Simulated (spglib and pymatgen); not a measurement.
## La₃(Al₂Si₃)₂: one structure

```yaml
crystal:
  lattice:
    - [4.18880, 0.00000, 0.00000]
    - [-2.09440, 3.62761, 0.00000]
    - [0.00000, 0.00000, 18.56837]
  atoms:
    - { symbol: La, position: [0.00000, 0.00000, 0.11340] }
    - { symbol: La, position: [0.00000, 0.00000, 0.88660] }
    - { symbol: La, position: [0.00000, 0.00000, 0.50000] }
    - { symbol: Al, position: [0.33333, 0.66667, 0.74075] }
    - { symbol: Al, position: [0.66667, 0.33333, 0.25925] }
    - { symbol: Al, position: [0.33333, 0.66667, 0.35934] }
    - { symbol: Al, position: [0.66667, 0.33333, 0.64066] }
    - { symbol: Si, position: [0.33333, 0.66667, 0.60437] }
    - { symbol: Si, position: [0.66667, 0.33333, 0.39563] }
    - { symbol: Si, position: [0.33333, 0.66667, 0.99693] }
    - { symbol: Si, position: [0.66667, 0.33333, 0.00307] }
    - { symbol: Si, position: [0.33333, 0.66667, 0.22258] }
    - { symbol: Si, position: [0.66667, 0.33333, 0.77742] }
```

Task: Compute the reciprocal basis b1, b2, b3 (a_i·b_j = 2π δ_ij).

Result: rows in 1/Å:
```
1.5000  0.8660  0.0000
0.0000  1.7320  0.0000
0.0000  0.0000  0.3384
```

Zone volume 0.8791 Å⁻³.

Task: How many irreducible k-points remain of a Γ-centred 6×6×2 mesh, with time reversal?

Result: 14 of 72.

Structure: Materials Project mp-1211155, relaxed with DFT. By spglib and pymatgen, symprec 0.01 Å.
